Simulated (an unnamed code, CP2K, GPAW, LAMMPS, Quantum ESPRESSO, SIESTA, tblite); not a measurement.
# SIESTA runs on aqueous K+ and formate, 19.3 mol of salt per kg of water on h-BN at 360 K (173 atoms), part 2 of 2

Aim: run aqueous K+ and formate, 19.3 mol of salt per kg of water on h-BN at 360 K (173 atoms) in SIESTA and see how near its forces come to a plane-wave reference.

Program: SIESTA 5.4.2; the method stands at each step. Banners, paths, timers and routine set-up lines are dropped from the logs unmarked, and long logs keep their key lines alone; longer cuts are marked. The potentials were converted by us to PSML.

So far. Step 3 (PBE, SZP, shift 0.01 Ry, mesh 500 Ry): Against the first run (36 %), the force difference from the reference is 174 %, with 1279 basis functions against 1785: the smaller basis costs accuracy. Step 4 (PBE, SZ, shift 0.01 Ry, mesh 500 Ry): Against the first run (36 %), the force difference from the reference is 379 %, with 538 basis functions against 1785: the smaller basis costs accuracy.

## 5. PBE, SZ, shift 0.02 Ry, mesh 500 Ry

Method: Kohn-Sham DFT, PBE, PseudoDojo 0.4.1 norm-conserving pseudopotentials (converted to PSML), numerical atomic orbitals (SZ), diagonalisation.

Input file input.fdf:

```
SystemLabel cell
NumberOfAtoms 173
NumberOfSpecies 6
%block ChemicalSpeciesLabel
  1 5 B
  2 7 N
  3 8 O
  4 6 C
  5 1 H
  6 19 K
%endblock ChemicalSpeciesLabel
LatticeConstant 1.0 Ang
%block LatticeVectors
  10.00000 0.00000 0.00000
  0.00000 8.66025 0.00000
  0.00000 0.00000 20.08816
%endblock LatticeVectors
PAO.BasisSize SZ
PAO.EnergyShift 0.02 Ry
XC.Functional GGA
XC.Authors PBE
MeshCutoff 500 Ry
%block kgrid_Monkhorst_Pack
  1 0 0 0.0
  0 1 0 0.0
  0 0 1 0.0
%endblock kgrid_Monkhorst_Pack
SolutionMethod diagon
OccupationFunction FD
ElectronicTemperature 580 K
SCF.Mixer.Method Pulay
SCF.Mixer.Weight 0.15
SCF.Mixer.History 8
SCF.Mix Hamiltonian
MaxSCFIterations 300
SCF.DM.Tolerance 1e-04
SCF.H.Tolerance 1.0e-3 eV
WriteForces T
Write.HirshfeldPop T
Write.VoronoiPop T
Write.DM F
Write.H F
XML.Write F
AtomicCoordinatesFormat Fractional
%block AtomicCoordinatesAndAtomicSpecies
[... 173 atom lines left out: the same atoms as in the first run ...]
%endblock AtomicCoordinatesAndAtomicSpecies
```

Launch:

```bash
OMP_NUM_THREADS=1 siesta < input.fdf > output.txt
```

Output:

```text
Version         : 5.4.2
reinit: System Name:
reinit: System Label: cell
initatom: Reading input for the pseudopotentials and atomic orbitals ----------
Species number:   1 Atomic number:    5 Label: B
Species number:   2 Atomic number:    7 Label: N
Species number:   3 Atomic number:    8 Label: O
Species number:   4 Atomic number:    6 Label: C
Species number:   5 Atomic number:    1 Label: H
Species number:   6 Atomic number:   19 Label: K
Ground state valence configuration (from tables):   2s02  2p01  3d00  4f00
Ground state valence configuration (from tables):   2s02  2p03  3d00  4f00
Ground state valence configuration (from tables):   2s02  2p04  3d00  4f00
Ground state valence configuration (from tables):   2s02  2p02  3d00  4f00
[... lines left out ...]
        iscf     Eharris(eV)        E_KS(eV)     FreeEng(eV)     dDmax    Ef(eV) dHmax(eV)
[... lines left out ...]
SCF Convergence by DM+H criterion
[... lines left out ...]
SCF cycle converged after 13 iterations
[... lines left out ...]
   Max    9.194502
[... lines left out ...]
   Max    9.194502    constrained
Stress tensor Voigt[x,y,z,yz,xz,xy] (kbar):     -258.26     -239.96      -70.48        0.76      -14.58       -1.32
[... lines left out ...]
siesta: FreeEng =    -37686.957572
[... lines left out ...]
siesta:         Fermi =      -3.059382
[... lines left out ...]
siesta: Pressure (static):
siesta:                Solid            Molecule  Units
siesta:           0.00128865          0.00149943  Ry/Bohr**3
siesta:           0.11831873          0.13767088  eV/Ang**3
siesta:         189.56750550        220.57306679  kBar
    Orbital volume contribution        =          23.789970 eV
    (Free)E + p_basis*V_orbitals       =      -37663.167602 eV
    (Free)Eharris+ p_basis*V_orbitals  =      -37663.167602 eV
Hirshfeld Atomic Populations:
Atom #   charge [q] valence [e]  Species
     1     0.134796    2.865204  B
     2    -0.131864    5.131864  N
     3     0.122295    2.877705  B
     4    -0.132941    5.132941  N
     5     0.132353    2.867647  B
     6    -0.125597    5.125597  N
[...]
65    -0.133047    6.133047  O
    66     0.148385    3.851615  C
    67    -0.164621    6.164621  O
    68     0.002410    0.997590  H
    69    -0.149440    6.149440  O
    70     0.151763    3.848237  C
[...]
72     0.002311    0.997689  H
[...]
74     0.140823    3.859177  C
[...]
76    -0.019591    1.019591  H
[...]
166     0.302134    8.697866  K
   167     0.273130    8.726870  K
   168     0.286198    8.713802  K
[...]
--------------------
 Total     0.000005
Voronoi Atomic Populations:
Atom #   charge [q] valence [e]  Species
[...]
61     0.222385    2.777615  B
    62    -0.209930    5.209930  N
    63     0.212676    2.787324  B
    64    -0.208994    5.208994  N
[...]
90     0.214577    3.785423  C
[...]
94     0.187051    3.812949  C
[...]
160    -0.274478    6.274478  O
[...]
163    -0.248479    6.248479  O
   164     0.128153    0.871847  H
   165     0.156619    0.843381  H
[...]
172     0.184752    8.815248  K
   173     0.164312    8.835688  K
--------------------
 Total     0.000005
```

Against the reference:

```
r.m.s. force component                           : 2.134 eV/Å
r.m.s. difference of force components            : 2189 meV/Å
longest difference of force vectors              : 9870 meV/Å
force difference over r.m.s. force               : 359.6 %
slope of forces against the reference's          : 0.1787
correlation of force components                  : 0.05097
gap (highest filled to lowest empty level) : 1.367 eV
gap difference                                   : -2.147 eV
pressure                                         : 18.96 GPa
pressure difference                              : 15.35 GPa
```

This is a coarse setting, run to see what it loses.

Against the first run (36 %), the force difference from the reference is 360 %.

## 6. PBE, DZP, shift 0.01 Ry, mesh 200 Ry

Method: Kohn-Sham DFT, PBE, PseudoDojo 0.4.1 norm-conserving pseudopotentials (converted to PSML), numerical atomic orbitals (DZP), diagonalisation.

Changes to input.fdf since step 5:

```diff
@@ -17,7 +17,7 @@
 %endblock LatticeVectors
-PAO.BasisSize SZ
-PAO.EnergyShift 0.02 Ry
+PAO.BasisSize DZP
+PAO.EnergyShift 0.01 Ry
 XC.Functional GGA
 XC.Authors PBE
-MeshCutoff 500 Ry
+MeshCutoff 200 Ry
 %block kgrid_Monkhorst_Pack
```

Launch:

```bash
OMP_NUM_THREADS=1 mpirun -np 4 siesta < input.fdf > output.txt
```

Output:

```text
Version         : 5.4.2
reinit: System Name:
reinit: System Label: cell
initatom: Reading input for the pseudopotentials and atomic orbitals ----------
Species number:   1 Atomic number:    5 Label: B
Species number:   2 Atomic number:    7 Label: N
Species number:   3 Atomic number:    8 Label: O
Species number:   4 Atomic number:    6 Label: C
[... lines left out ...]
SCF Convergence by DM+H criterion
[... lines left out ...]
SCF cycle converged after 12 iterations
[... lines left out ...]
   Max    4.601354
[... lines left out ...]
   Max    4.601354    constrained
Stress tensor Voigt[x,y,z,yz,xz,xy] (kbar):      -57.41      -60.02      -26.46       -0.92       -1.90       -6.30
[... lines left out ...]
siesta: FreeEng =    -37920.435575
[... lines left out ...]
siesta:         Fermi =      -4.947354
[... lines left out ...]
siesta:          47.96388455         60.69027499  kBar
[... lines left out ...]
    74     0.151935    3.848065  C
[...]
76    -0.005914    1.005914  H
[...]
166     0.283979    8.716021  K
   167     0.269436    8.730564  K
   168     0.264801    8.735199  K
[...]
--------------------
 Total    -0.000026
Voronoi Atomic Populations:
Atom #   charge [q] valence [e]  Species
[...]
61     0.185026    2.814974  B
    62    -0.172856    5.172856  N
    63     0.178398    2.821602  B
    64    -0.174514    5.174514  N
[...]
90     0.212835    3.787165  C
[...]
94     0.214257    3.785743  C
[...]
160    -0.176301    6.176301  O
[...]
163    -0.170725    6.170725  O
   164     0.085759    0.914241  H
   165     0.099145    0.900855  H
[...]
172     0.196832    8.803168  K
   173     0.182167    8.817833  K
--------------------
 Total    -0.000020
```

Hardware: 4 MPI ranks.

Against the reference:

- r.m.s. force component: 0.6041 eV/Å
- r.m.s. difference of force components: 221.1 meV/Å
- longest difference of force vectors: 1142 meV/Å
- force difference over r.m.s. force: 36.33 %
- slope of forces against the reference's: 0.9266
- correlation of force components: 0.9335
- gap (highest filled to lowest empty level): 3.553 eV
- gap difference: 0.0381 eV
- pressure: 4.796 GPa
- pressure difference: 1.186 GPa
- energy less the same-level run's: 0.9141 meV/atom
- r.m.s. force difference from the same-level run: 5.052 meV/Å

This run lies far from the reference in forces at the same functional.

Against the first run (36 %), the force difference from the reference is 36 %: the change moves forces by 5.1 meV/Å r.m.s., so most of the difference comes from elsewhere.

## 7. PBE, DZ, shift 0.01 Ry, mesh 500 Ry

Method: Kohn-Sham DFT, PBE, PseudoDojo 0.4.1 norm-conserving pseudopotentials (converted to PSML), numerical atomic orbitals (DZ), diagonalisation.

Changes to input.fdf since step 6:

```diff
@@ -17,3 +17,3 @@
 %endblock LatticeVectors
-PAO.BasisSize DZP
+PAO.BasisSize DZ
 PAO.EnergyShift 0.01 Ry
@@ -21,3 +21,3 @@
 XC.Authors PBE
-MeshCutoff 200 Ry
+MeshCutoff 500 Ry
 %block kgrid_Monkhorst_Pack
```

Launch:

```bash
OMP_NUM_THREADS=1 mpirun -np 2 siesta < input.fdf > output.txt
```

Output:

```text
Version         : 5.4.2
reinit: System Name:
reinit: System Label: cell
initatom: Reading input for the pseudopotentials and atomic orbitals ----------
Species number:   1 Atomic number:    5 Label: B
Species number:   2 Atomic number:    7 Label: N
Species number:   3 Atomic number:    8 Label: O
Species number:   4 Atomic number:    6 Label: C
Species number:   5 Atomic number:    1 Label: H
Species number:   6 Atomic number:   19 Label: K
Ground state valence configuration (from tables):   2s02  2p01  3d00  4f00
[... lines left out ...]
SCF Convergence by DM+H criterion
[... lines left out ...]
SCF cycle converged after 12 iterations
[... lines left out ...]
   Max    5.160406
[... lines left out ...]
   Max    5.160406    constrained
Stress tensor Voigt[x,y,z,yz,xz,xy] (kbar):      -74.58      -71.23      -22.70       -1.61       -5.41       -3.22
[... lines left out ...]
siesta: FreeEng =    -37862.848322
[... lines left out ...]
siesta:         Fermi =      -4.663427
[... lines left out ...]
siesta:          56.16785461         74.56109046  kBar
[... lines left out ...]
     2    -0.159502    5.159502  N
     3     0.156542    2.843458  B
     4    -0.160615    5.160615  N
     5     0.160429    2.839571  B
     6    -0.155229    5.155229  N
[...]
65    -0.130899    6.130899  O
    66     0.175375    3.824625  C
    67    -0.183142    6.183142  O
    68     0.011064    0.988936  H
    69    -0.149435    6.149435  O
    70     0.181848    3.818152  C
[...]
72     0.010328    0.989672  H
[...]
74     0.168878    3.831122  C
[...]
76    -0.007215    1.007215  H
[...]
166     0.309082    8.690918  K
   167     0.290077    8.709923  K
   168     0.292469    8.707531  K
[...]
--------------------
 Total    -0.000017
Voronoi Atomic Populations:
Atom #   charge [q] valence [e]  Species
[...]
61     0.180139    2.819861  B
    62    -0.168078    5.168078  N
    63     0.170881    2.829119  B
    64    -0.170126    5.170126  N
[...]
90     0.198268    3.801732  C
[...]
94     0.195901    3.804099  C
[...]
160    -0.256616    6.256616  O
[...]
163    -0.252983    6.252983  O
   164     0.129662    0.870338  H
   165     0.144099    0.855901  H
[...]
172     0.208930    8.791070  K
   173     0.189943    8.810057  K
--------------------
 Total    -0.000017
```

Hardware: 2 MPI ranks.

Compared with the plane-wave run:

- r.m.s. force component: 0.803 eV/Å
- r.m.s. difference of force components: 658.8 meV/Å
- longest difference of force vectors: 3293 meV/Å
- force difference over r.m.s. force: 108.2 %
- slope of forces against the reference's: 0.7846
- correlation of force components: 0.5946
- gap (highest filled to lowest empty level): 2.917 eV
- gap difference: -0.5972 eV
- pressure: 5.617 GPa
- pressure difference: 2.006 GPa

This is a coarse setting, run to see what it loses.

Against the first run (36 %), the force difference from the reference is 108 %, with 1044 basis functions against 1785: the smaller basis costs accuracy.

## 8. The ladder

Differences are against the plane-wave reference, forces as r.m.s. over components; share is that over the reference's r.m.s. force, slope the least-squares factor from reference forces to these. Total energies of different programs have different zeros and aren't compared.

```csv
run,"Δ force, r.m.s. (meV/Å)",share (%),slope,Δ pressure (GPa),Δ gap (eV),cores
reference,-,-,-,-,-,4
"SIESTA PBE, DZP, shift 0.01 Ry, mesh 500 Ry",220,36.2,0.927,1.20,0.0379,4
"SIESTA PBE, SZP, shift 0.01 Ry, mesh 500 Ry (coarse)",1060,174,0.562,8.34,-0.243,2
"SIESTA PBE, SZ, shift 0.01 Ry, mesh 500 Ry (coarse)",2305,379,0.121,17.2,-2.02,1
"SIESTA PBE, SZ, shift 0.02 Ry, mesh 500 Ry (coarse)",2189,360,0.179,15.3,-2.15,1
"SIESTA PBE, DZP, shift 0.01 Ry, mesh 200 Ry",221,36.3,0.927,1.19,0.0381,4
"SIESTA PBE, DZ, shift 0.01 Ry, mesh 500 Ry (coarse)",659,108,0.785,2.01,-0.597,2
```

Rows marked coarse were listed beforehand as settings not expected to be converged; some can still land near the reference.

Mean charges by element (e), by run and scheme:

```csv
run,scheme,B,N,O,C,H,K
reference,Löwdin,+0.40,-0.34,-0.63,+0.44,+0.33,+0.85
"SIESTA PBE, DZP, shift 0.01 Ry, mesh 500 Ry",Hirshfeld,+0.17,-0.16,-0.19,+0.15,+0.07,+0.28
"SIESTA PBE, DZP, shift 0.01 Ry, mesh 200 Ry",Hirshfeld,+0.17,-0.16,-0.19,+0.15,+0.07,+0.28
```

The reference's Löwdin charges lack the electrons that the projection spills, 0.033 e an atom on average.

Within one program, basis, potentials and functional, energies share a zero. Each run against its twin at the usual cutoff or grid and solver:

```csv
run,twin,Δ energy (meV/atom),"Δ force, r.m.s. (meV/Å)"
"SIESTA PBE, DZP, shift 0.01 Ry, mesh 200 Ry","DZP, shift 0.01 Ry, mesh 500 Ry",0.914,5.05
```

## 9. Summary of results

```
nearest in forces : a tie at 36 % of 2 runs: SIESTA PBE, DZP, shift 0.01 Ry, mesh 500 Ry; SIESTA PBE, DZP, shift 0.01 Ry, mesh 200 Ry
```

**Reading.** The PBE runs in local orbitals, coarse settings apart, differ by 36 % in each run; basis, grid and potentials can all enter. Runs with settings chosen to be coarse differ by 108 % (SIESTA PBE, DZ, shift 0.01 Ry, mesh 500 Ry) to 379 % (SIESTA PBE, SZ, shift 0.01 Ry, mesh 500 Ry), their programs' other errors included. At the same functional, gaps differ from the reference's 3.51 eV by between -2.15 and +0.04 eV. These are spacings on the run's k-points, which needn't hold the band edges. In pressure, SIESTA PBE, SZ, shift 0.01 Ry, mesh 500 Ry misses by +17.2 GPa, at the same functional. Charges hang on scheme and program or settings: among these rows the mean for K runs from +0.28 to +0.85 e. The network of contacts between molecules at the start is that of the classical potential that made the cell, and needn't be the one that DFT or experiment would give. The concentration wasn't checked against solubility and may exceed it. The reference's PBE has no dispersion term, which matters for the binding between molecules or layers. The electronic-structure runs sample only Γ, in a cell whose shortest periodic width is 9 Å.

[Also dropped from logs without a mark: logging warnings of Python, and SIESTA's first energy breakdown and zero terms.]

[Logs are printed without paths, hosts, clocks, repeated set-up lines and the standing remarks that a program may print on its own settings, such as how far it seeks lower states.]

[Hosts, paths, dates, database ids (printed as entryN), source tags and the programs' standing remarks are cut or masked in the printed files.]

[This study's Quantum ESPRESSO runs used version 7.5.]
